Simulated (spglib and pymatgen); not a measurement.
**Cd$_{2}$P$_{3}$Cl: a form to analyse**

The cell below is in an arbitrary setting: basis, origin, orientation and order of atoms are not standard.

```cif
data_Cd4Cl2P6
_chemical_formula_sum 'Cd4 Cl2 P6'
_space_group_name_H-M_alt 'P 1'
_space_group_IT_number 1
_cell_length_a 9.11874
_cell_length_b 6.05539
_cell_length_c 7.59438
_cell_angle_alpha 83.011
_cell_angle_beta 138.767
_cell_angle_gamma 100.403
loop_
_space_group_symop_operation_xyz
  'x, y, z'
loop_
_atom_site_label
_atom_site_type_symbol
_atom_site_fract_x
_atom_site_fract_y
_atom_site_fract_z
_atom_site_occupancy
Cd1 Cd 0.51949 0.53869 0.43982 1
Cd2 Cd 0.72917 0.35577 0.22302 1
Cd3 Cd 0.21579 0.84239 0.63612 1
Cd4 Cd 0.03287 0.05207 0.02672 1
Cl1 Cl 0.48826 0.08330 0.44535 1
Cl2 Cl 0.76040 0.81116 0.21749 1
P1 P 0.05499 0.28589 0.72727 1
P2 P 0.96299 0.37789 0.13527 1
P3 P 0.28567 0.51657 0.52757 1
P4 P 0.19367 0.60857 0.93557 1
P5 P 0.92907 0.64249 0.88616 1
P6 P 0.31959 0.25197 0.77668 1
```

Task: Reduce this cell to its standard setting and name the space group.

Result: Monoclinic, point group 2/m, Pearson symbol mS24; the primitive cell holds 12 atoms. Sites, in one of the equivalent choices of origin:

Space group C2/c (No. 15); a = 8.0365 Å, b = 9.0602 Å, c = 7.5944 Å, α = 90.00°, β = 100.57°, γ = 90.00°

| atom | site | symmetry | x | y | z |
|---|---|---|---|---|---|
| Cd | 8f | 1 | 0.2567 | 0.1518 | 0.2132 |
| P | 8f | 1 | 0.3847 | 0.0460 | 0.5348 |
| P | 4e | 2 | 0.0000 | 0.3047 | 0.2500 |
| Cl | 4e | 2 | 0.0000 | 0.1361 | 0.7500 |

Coordinates from mp-644431 of the Materials Project (computed, not measured). Worked out with spglib and pymatgen to 0.01 Å.
